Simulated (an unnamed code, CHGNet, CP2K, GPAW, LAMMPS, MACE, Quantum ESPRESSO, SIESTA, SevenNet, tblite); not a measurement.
# Running amorphous 63GeO2-24PbO-13Al2O3 (mol %) (115 atoms) with CP2K, part 2 of 2

Wanted: CP2K inputs and outputs for amorphous 63GeO2-24PbO-13Al2O3 (mol %) (115 atoms), checked against a plane-wave reference.

Program: CP2K 2026.2; the method stands at each step. Banners, paths, timers and routine set-up lines are dropped from the logs unmarked, and long logs keep their key lines alone; longer cuts are marked.

So far. Step 2 (PBE, DZVP-UZH, 600/50 Ry, OT CG): Forces lie 15 % from the reference's; the SCF took 76 steps. Step 3 (PBE, SZV-MOLOPT-SR, 600/50 Ry, OT CG): Against the first run (15 %), the force difference from the reference is 66 %, with 460 basis functions against 1495; this set comes with other potentials too, so the change isn't the basis's alone.

## Step 4: PBE, DZVP-MOLOPT-SR, 600/50 Ry, OT CG

Method: Kohn-Sham DFT, PBE, GTH-PBE pseudopotentials, Gaussian and plane waves, DZVP-MOLOPT-SR-GTH, orbital transformation.

Input file input.inp:

```
&GLOBAL
  PROJECT cell
  RUN_TYPE ENERGY_FORCE
  PRINT_LEVEL LOW
&END GLOBAL
&FORCE_EVAL
  METHOD QS
  STRESS_TENSOR ANALYTICAL
  &DFT
    BASIS_SET_FILE_NAME BASIS_MOLOPT
    POTENTIAL_FILE_NAME GTH_POTENTIALS
    &MGRID
      CUTOFF 600
      REL_CUTOFF 50
      NGRIDS 5
    &END MGRID
    &QS
      EPS_DEFAULT 1.0E-12
    &END QS
    &SCF
      SCF_GUESS ATOMIC
      EPS_SCF 1.0E-06
      MAX_SCF 30
      &OT
        MINIMIZER CG
        PRECONDITIONER FULL_ALL
        ENERGY_GAP 0.001
      &END OT
      &OUTER_SCF
        EPS_SCF 1.0E-06
        MAX_SCF 8
      &END OUTER_SCF
      &PRINT
        &RESTART OFF
        &END RESTART
      &END PRINT
    &END SCF
    &XC
      &XC_FUNCTIONAL PBE
      &END XC_FUNCTIONAL
    &END XC
    &PRINT
      &MULLIKEN ON
      &END MULLIKEN
      &LOWDIN ON
      &END LOWDIN
      &MO_CUBES
        NHOMO 1
        NLUMO 4
        WRITE_CUBE F
      &END MO_CUBES
    &END PRINT
  &END DFT
  &SUBSYS
    &CELL
      A 12.01659 0.00000 0.00000
      B 0.00000 12.01659 0.00000
      C 0.00000 0.00000 12.01659
    &END CELL
    &COORD
      SCALED
      Ge 0.65910 0.09670 0.46186
      Ge 0.52542 0.76649 0.35555
      Ge 0.83417 0.29822 0.87368
      Ge 0.00934 0.62724 0.04691
      Ge 0.29032 0.75534 0.20705
      Ge 0.98093 0.99815 0.77102
      Ge 0.08029 0.09492 0.53935
      Ge 0.08801 0.24274 0.88422
      Ge 0.64698 0.41290 0.32380
      Ge 0.45623 0.10944 0.26256
      Ge 0.27871 0.86740 0.95730
      Ge 0.36205 0.41582 0.67230
      Ge 0.58978 0.41900 0.92444
      Ge 0.82388 0.22501 0.21967
      Ge 0.20187 0.55396 0.48771
      Ge 0.57221 0.55376 0.53880
      Ge 0.12012 0.06877 0.08619
      Ge 0.31996 0.13571 0.67561
      Ge 0.53195 0.94244 0.04375
      Ge 0.78951 0.87094 0.35180
[... 91 atom lines left out ...]
      O 0.98468 0.73342 0.67562
      O 0.88028 0.57401 0.08202
      O 0.69702 0.49633 0.21680
      O 0.22902 0.69248 0.50014
    &END COORD
    &KIND Ge
      BASIS_SET DZVP-MOLOPT-SR-GTH-q4
      POTENTIAL GTH-PBE-q4
    &END KIND
    &KIND Pb
      BASIS_SET DZVP-MOLOPT-SR-GTH-q4
      POTENTIAL GTH-PBE-q4
    &END KIND
    &KIND Al
      BASIS_SET DZVP-MOLOPT-SR-GTH-q3
      POTENTIAL GTH-PBE-q3
    &END KIND
    &KIND O
      BASIS_SET DZVP-MOLOPT-SR-GTH-q6
      POTENTIAL GTH-PBE-q6
    &END KIND
  &END SUBSYS
  &PRINT
    &FORCES ON
    &END FORCES
    &STRESS_TENSOR ON
    &END STRESS_TENSOR
  &END PRINT
&END FORCE_EVAL
```

Started as:

```
$ OMP_NUM_THREADS=1 mpirun -np 4 cp2k.psmp -i input.inp > output.txt
```

Numbers of over 12 decimals in the logs are rounded to 6 here.

What it wrote:

```text
CP2K| version string:                                       CP2K version 2026.2
 CP2K| Input file name                                                 input.inp
 GLOBAL| Basis set file name                                        BASIS_MOLOPT
 GLOBAL| Potential file name                                      GTH_POTENTIALS
 GLOBAL| Run type                                                   ENERGY_FORCE
 GLOBAL| Total number of message passing processes                             4
 GLOBAL| Number of threads for this process                                    1
 TOTAL NUMBERS AND MAXIMUM NUMBERS
  Total number of            - Atomic kinds:                                   4
                             - Atoms:                                        115
[... lines left out ...]
 Number of electrons:                                                        594
[... lines left out ...]
  Step     Update method    Convergence         Total energy    Change
[... lines left out ...]
  Total energy:                                             -1303.401265
[... lines left out ...]
  Step     Update method    Convergence         Total energy    Change
[... lines left out ...]
  *** SCF run converged in     5 steps ***
[... lines left out ...]
  Total energy:                                             -1303.401828
[... lines left out ...]
  outer SCF loop converged in   2 iterations or   68 steps
[... lines left out ...]
     115     O        4          6.664053                             -0.664053
 # Total charge                            594.000000                 -0.000000
  Eigenvalues of the occupied subspace spin            1
      -0.64297561     -0.63839761     -0.63710450     -0.63364250
      -0.62897527     -0.62614967     -0.62510229     -0.62285342
      -0.61785483     -0.61688867     -0.61532150     -0.61292578
[...]
0.07060155      0.07163472      0.07548912      0.07818872
       0.08862895
 Fermi Energy [eV] :    2.411716
  Using OT eigensolver for additional unoccupied orbitals spin            1
  Lowest Eigenvalues of the unoccupied subspace spin            1
 OT| Eigensolver reached convergence in 153 iterations
       0.15925250      0.16943473      0.17542131      0.18060864
 HOMO - LUMO gap [eV] :    1.921764
 ENERGY| Total FORCE_EVAL ( QS ) energy [hartree]          -1303.401828
 FORCES| Atomic forces [hartree/bohr]
 FORCES|   Atom     x               y               z               |f|
 FORCES|      1  1.20839974E-03 -2.36057216E-02 -1.02756236E-02   2.57736060E-02
 FORCES|      2  8.23013073E-04  2.25113048E-02  2.54751696E-02   3.40061827E-02
 FORCES|      3 -9.06277977E-04 -3.63047137E-02  3.12473621E-03   3.64502065E-02
[...]
FORCES|    114  8.40502039E-03  2.93779856E-02 -2.97367458E-02   4.26378290E-02
 FORCES|    115 -2.16419955E-03  3.98803063E-02  5.54368823E-03   4.03218932E-02
 FORCES| Sum     1.19275648E-02  6.01439276E-03 -2.16280200E-03
 FORCES| Total atomic force                                       1.35320891E-02
 STRESS| Analytical stress tensor [bar]
 STRESS|                        x                   y                   z
 STRESS|      x        5.21848365716E+04   5.62896327065E+03  -5.22625588558E+03
 STRESS|      y        5.62896327065E+03   2.80206477137E+04  -5.75421621324E+03
 STRESS|      z       -5.22625588558E+03  -5.75421621324E+03   4.01598536554E+04
 STRESS| 1/3 Trace                                             4.01217793135E+04
```

Hardware: 4 MPI ranks of Arm Neoverse V2, shared host.

Numbers from this run, and their distance from the reference:

| Quantity | Value |
| --- | --- |
| r.m.s. force component | 0.8011 eV/Å |
| r.m.s. difference of force components | 83.35 meV/Å |
| longest difference of force vectors | 340.2 meV/Å |
| force difference over r.m.s. force | 10.92 % |
| slope of forces against the reference's | 1.045 |
| correlation of force components | 0.9955 |
| gap (highest filled to lowest empty level) | 1.922 eV |
| gap difference | -0.2193 eV |
| pressure | 4.012 GPa |
| pressure difference | 0.5802 GPa |

Against the first run (15 %), the force difference from the reference is 11 %, with 1495 basis functions against 1495; this set comes with other potentials too, so the change isn't the basis's alone.

The forces add up to 0.70 eV/Å instead of zero, usually a sign of too coarse a grid.

## Step 5: Side by side

Differences are against the plane-wave reference, forces as r.m.s. over components; share is that over the reference's r.m.s. force, slope the least-squares factor from reference forces to these. Total energies of different programs have different zeros and aren't compared.

| run | Δ force, r.m.s. (meV/Å) | share (%) | slope | Δ pressure (GPa) | Δ gap (eV) | cores |
| --- | --- | --- | --- | --- | --- | --- |
| reference | - | - | - | - | - | 4 |
| CP2K PBE, DZVP-UZH, 600/50 Ry, OT CG | 116 | 15.2 | 1.062 | 0.984 | -0.112 | 4 |
| CP2K PBE, SZV-MOLOPT-SR, 600/50 Ry, OT CG (coarse) | 500 | 65.5 | 1.433 | 9.30 | -0.666 | 2 |
| CP2K PBE, DZVP-MOLOPT-SR, 600/50 Ry, OT CG | 83.3 | 10.9 | 1.045 | 0.580 | -0.219 | 4 |

Rows marked coarse were listed beforehand as settings not expected to be converged; some can still land near the reference.

Further runs of this program without a result: CP2K GFN1-xTB, OT DIIS (not converged).

## Step 6: What came out

```json
{
 "nearest in forces": "CP2K PBE, DZVP-MOLOPT-SR, 600/50 Ry, OT CG, 11 %"
}
```

The PBE runs in local orbitals, coarse settings apart, differ by 11 % (CP2K PBE, DZVP-MOLOPT-SR, 600/50 Ry, OT CG) to 15 % (CP2K PBE, DZVP-UZH, 600/50 Ry, OT CG); basis, grid and potentials can all enter. CP2K PBE, DZVP-UZH, 600/50 Ry, OT CG needed 76 SCF steps. Runs with settings chosen to be coarse differ by 66 % (CP2K PBE, SZV-MOLOPT-SR, 600/50 Ry, OT CG), their programs' other errors included. Of the electronic-structure runs, CP2K PBE, DZVP-MOLOPT-SR, 600/50 Ry, OT CG comes nearest, at 11 %. At the same functional, gaps differ from the reference's 2.14 eV by between -0.67 and -0.11 eV. In pressure, CP2K PBE, SZV-MOLOPT-SR, 600/50 Ry, OT CG misses by +9.3 GPa, at the same functional. The potentials hold different valence shells: 924 electrons in the reference, 594 in CP2K with DZVP-MOLOPT-SR; this bears on differences. The reference's pressure holds the uncorrected Pulay stress of its 60 Ry basis, so small pressure differences, and their order, may be the reference's own error. The quench rate of 100 K/ps is many orders above laboratory rates, so the cell is likely richer in defects and strain than a real sample. The network of bonds at the start is that of the classical potential that made the cell, and needn't be the one that DFT or experiment would give. The reference's pressure of 3.4 GPa belongs to a cell and atoms that aren't relaxed at this level. The electronic-structure runs sample only Γ, in a cell whose shortest periodic width is 12 Å. Spin–orbit coupling is left out, which matters for the levels of the heavy elements.

[Also dropped from logs without a mark: logging warnings of Python, and SIESTA's first energy breakdown and zero terms.]

[Logs are printed without paths, hosts, clocks, repeated set-up lines and the standing remarks that a program may print on its own settings, such as how far it seeks lower states.]

[Hosts, paths, dates, database ids (printed as entryN), source tags and the programs' standing remarks are cut or masked in the printed files.]

[This study's Quantum ESPRESSO runs used version 7.5.]
